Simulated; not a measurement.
Input and output of a self-consistent single point for MnSi (P2_13, 8 atoms in the cell) (unnamed code).

Method: LDA (PW92), default PAW files made with PBE (plane waves; the unnamed code).

```
MnSi
1.0
    4.48425     0.00000     0.00000
    0.00000     4.48425     0.00000
    0.00000     0.00000     4.48425
Mn Si
4 4
Direct
  0.36354   0.13646   0.86354
  0.13646   0.86354   0.36354
  0.86354   0.36354   0.13646
  0.63646   0.63646   0.63646
  0.65422   0.84578   0.15422
  0.84578   0.15422   0.65422
  0.15422   0.65422   0.84578
  0.34578   0.34578   0.34578
```
Moments meant for the start (each program seeds them in its own way; μB, in the order of the atoms Mn Mn Mn Mn Si Si Si Si): 4.0 4.0 4.0 4.0 0.0 0.0 0.0 0.0.

Reference input (self-consistent single point, DFT, PBE, plane waves, default PAW files): basis.ecutwfc = 420 eV; kpoints.mp_grid.grid = 8 8 8; hamiltonian.xc = pbe; hamiltonian.pseudopotentials = {kind: paw} (the program's default PAW files); magnetization.spin_polarized = true; scf.occupations.method = gaussian; scf.occupations.width = 0.136 eV. This run's input differs from it in these lines:

Input for the unnamed code:
```diff
@@ -20,3 +20,3 @@
 hamiltonian:
-  xc: pbe
+  xc: lda
   pseudopotentials: { kind: paw }
```

The program printed (abridged):

```
SCF iter   1: F=—  HF=-17810.492442 eV  |F-HF|=—  |Δ(HF+E_count)|=         —  Δρ=2.78e-1 (↑2.78e-1 ↓1.59e-1)  dr2=1.23e1  dr2_m=3.86e1  M=3.601 μB ∫|m|=4.185 μB  β_m=0.30  ethr=3.10e-3  ⟨swp⟩=7.4  Hψ=20331  notcnv=0
Mixer restart at iter 1: flushing history
all-band conjugate gradients solve this SCF's bands
preconditioner: auto → Kerker (q_TF=auto, 2.652 Å⁻¹)
spin=Collinear: Kerker preconditioning applied to the charge; magnetization (m = ρ↑ − ρ↓) channel mixes plain (no charge-response kernel on spin).
   [... lines left out ...]
SCF iter  10: F=—  HF=-17804.159236 eV  |F-HF|=—  |Δ(HF+E_count)|=   3.15e-7  Δρ=7.05e-6 (↑7.05e-6 ↓2.16e-6)  dr2=3.67e-8  dr2_m=1.12e-8  M=3.176 μB ∫|m|=3.546 μB  β_m=0.95  ethr=9.48e-10  ⟨swp⟩=2.3  Hψ=8046  notcnv=0  defer=685
SCF iter  11: F=-17804.159236 eV  HF=-17804.159236 eV  |F-HF|=2.39e-9  |Δ(HF+E_count)|=   1.02e-8  Δρ=1.57e-6 (↑1.57e-6 ↓5.93e-7)  dr2=2.72e-9  dr2_m=2.42e-10  M=3.176 μB ∫|m|=3.546 μB  ethr=4.83e-11  ⟨swp⟩=8.1  Hψ=20858  notcnv=0
SCF 1 converged in 11 iterations: F = -17804.159236 eV  dr2 = 2.72e-9
Magnetization: 3.1763 μB (39.5881 up, 36.4119 down)
Absolute magnetization: 3.5464 μB (∫|ρ↑−ρ↓|, with the PAW one-centre terms)
Spin contamination: 0.0341 ħ² per cell (⟨S²⟩ above its minimum at these occupations)
Per-site moments (μB) at R_I (Å): [(0.7811188911675359, 0.9312998833960908), (0.7811188911675353, 0.9312998833960908), (0.7811188911675359, 0.9312998833960908), (0.7811188911675355, 0.931299883396091), (-0.02354212555927629, 0.9312998833960908), [...]
Free energy (F): -17804.159236 eV
Internal energy: -17804.098158 eV  (E = F + TS)
E sigma→0 (E₀):  -17804.128697 eV
Entropy (-TS):   -0.061078 eV (-7.635 meV/atom)
Fermi energy:    16.140048 eV
--- Forces (eV/Å), atoms counted from 1 ---
  atom   1  Mn     0.01818045    -0.01818045     0.01818045
   [... lines left out ...]
  atom   8  Si    -0.06355982    -0.06355982    -0.06355982
--- Stress (GPa, compression-positive) ---
       -8.072027       0.000000      -0.000000
        0.000000      -8.072027      -0.000000
       -0.000000       0.000000      -8.072027
  P = ⅓ Tr σ = -8.0720 GPa (-80.720 kbar)
  The stress holds the Pulay correction. Without it, at fixed plane waves, as pw.x and ABINIT print it: P = -8.1471 GPa
```

The run converged in 11 iterations. Against the reference run the pressure goes from 4.88 to -8.07 GPa, the largest force goes from 0.093 to 0.110 eV/Å and the size of the net moment goes from 0.47 to 0.40 μB/atom.

The starting cell comes from a database of computed structures (which also holds hypothetical and non-ambient phases and stackings), without a prior relaxation at this level. The moments shrank to a small part of their start, a low-spin state that need not be the lowest. With a pressure of about -8 GPa the cell is away from its equilibrium volume at this level. The unnamed code's pressure includes its estimate of the finite-basis (Pulay) stress.

Cost on one core of a shared machine: roughly 70 s.
